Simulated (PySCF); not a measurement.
Gas-phase reaction: BI3 + B2H6 + 3 O = 3 HI + B3O3H3

Computed with PySCF (xtb for GFN2) and rigid-rotor harmonic-oscillator thermochemistry at 1 bar. † marks an energy on the PBE0/def2-TZVP geometry and frequencies; other levels use their own. CCSD(T) freezes the core. Open shells (unrestricted): O (multiplicity 3); the rest are closed-shell singlets. GFN2 has no spin-polarisation term. Spin-orbit splitting is ignored; it lowers the true energy and changes the entropy of O. I: scalar-relativistic def2 core potential, no spin-orbit coupling. CCSD(T) isn't extrapolated to the basis-set limit.

GFN2-xTB gives ΔH°(298 K) = -2944 kJ.

Problem. What do CCSD(T)/def2-SVP†, HF/def2-TZVP†, ωB97M-V/def2-TZVP† give?

Solution. CCSD(T)/def2-SVP†: -1816 kJ; HF/def2-TZVP†: -1370 kJ; ωB97M-V/def2-TZVP†: -1897 kJ. For scale, ΔH°(298 K) is -2944 kJ at this level, -1897 kJ at ωB97M-V/def2-TZVP†, and runs from -2944 to -1370 kJ over the 18 levels computed († marks an energy on the PBE0/def2-TZVP geometry).
